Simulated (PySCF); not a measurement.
Gas-phase reaction: Ge2H6 + 6 Cl → 2 GeH2Cl2 + 2 HCl

Method: PySCF energies plus ideal-gas RRHO corrections (1 bar). † marks an energy on the PBE0/def2-TZVP geometry and frequencies; other levels use their own. MP2 freezes the core. 6-31G* has spherical d functions here. Open shells (unrestricted): Cl (multiplicity 2); the rest are closed-shell singlets. Spin-orbit splitting is ignored; it lowers the true energy and changes the entropy of Cl. B3LYP is the form with VWN-RPA correlation. Ge: all electrons, no relativistic terms. MP2 isn't extrapolated to the basis-set limit.

```tsv
level	ΔH°(298 K), kJ
B3LYP/6-31G*	___
HF/6-31G*	___
HF/def2-TZVP†	-1066
M06-2X/def2-TZVP†	-1543
MP2/def2-TZVPP†	___
PBE/def2-SVP	-1506
PBE0/def2-QZVP†	-1496
PBE0/def2-TZVP	-1492
LDA/def2-TZVP†	-1748
ωB97M-V/def2-TZVP†	___
```

### Question
Some entries are withheld; supply them.

### Answer

- B3LYP/6-31G*, ΔH°(298 K), kJ: -1357
- HF/6-31G*, ΔH°(298 K), kJ: -966
- MP2/def2-TZVPP†, ΔH°(298 K), kJ: -1545
- ωB97M-V/def2-TZVP†, ΔH°(298 K), kJ: -1516
